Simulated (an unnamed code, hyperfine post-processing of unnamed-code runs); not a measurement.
# Li2Mn3P4O14: working out a paramagnetic 31P shift

A spin-polarised calculation (DFT, PBEsol+U, plane-wave PAW, default files (PAW set soft_2), collinear spin, scalar-relativistic; the unnamed code) with all Mn moments parallel (S = 2.5 each) puts a spin density ρ↑ − ρ↓ of 0.2863 e/Å³, counted along the moments, at one P nucleus (5 Mn through links of 116 to 122° (2) and 128 to 130° (3)). Take g = 2, spin-only moments and Θ = 0 K (a pure Curie law); γ/2π of 31P is 17.2515 MHz/T.

**Task.** Find the contact field, the hyperfine constant and the contact shift at 298 K and 360 K, supposing that the crystal is a paramagnet with these local moments at both.

1. A spin density ρ_s carries a moment density μB ρ_s, and the contact field is B_c = (2μ₀/3) μB ρ_s. For 1 e/Å³ that is 7.769 T, so B_c = 2.224 T.

2. With H = A S·I summed over the ions, A = γB_c/(2πS) = 17.2515 × 2.224 / 2.5 = 15.3 MHz.

3. In a field B0 the paramagnet reaches only a fraction of saturation, M/M_sat = g μB (S + 1) B0 / [3 k_B (T − Θ)]. At 298 K this is 5.2595e-03 per tesla, or 3.71 % at 7.05 T.

4. The shift is that fraction of B_c over B0, so B0 drops out: δ = 2.224 × 5.2595e-03 × 10⁶ = 11700 ppm at 298 K.

5. At 360 K it scales by (298 − Θ)/(360 − Θ) = 0.828, to 9680 ppm.

6. The sign says that the spin at the nucleus is parallel to the Mn moments, as where half-filled orbitals delocalise onto the site. Over this level and the 2 others of the session's ladder with the same moment and an open gap (any hybrids aside), the field runs from 2.09 to 2.83 T. Orbital and pseudocontact parts are not included.

Measured cost of this study's runs, whether or not they are used above (unnamed code, Li2Mn3P4O14, 23 atoms, cutoff 420 eV), all on 8 threads of Arm Neoverse N1, shared host:

| run | level | k-mesh | runs | wall time |
| --- | --- | --- | --- | --- |
| relaxation of atoms and fields at the nuclei | PBEsol+U, spin-polarised | 4×3×3 | 1 | 74 s |
| SCF and fields at the nuclei | PBEsol+U, spin-polarised | 4×4×3 | 4 | 36 to 60 s each |
| SCF and fields at the nuclei | PBEsol, spin-polarised | 4×4×3 | 1 | 40 s |

[Hosts, paths, dates, database ids (printed as entryN), source tags and the programs' standing remarks are cut or masked in the printed files.]
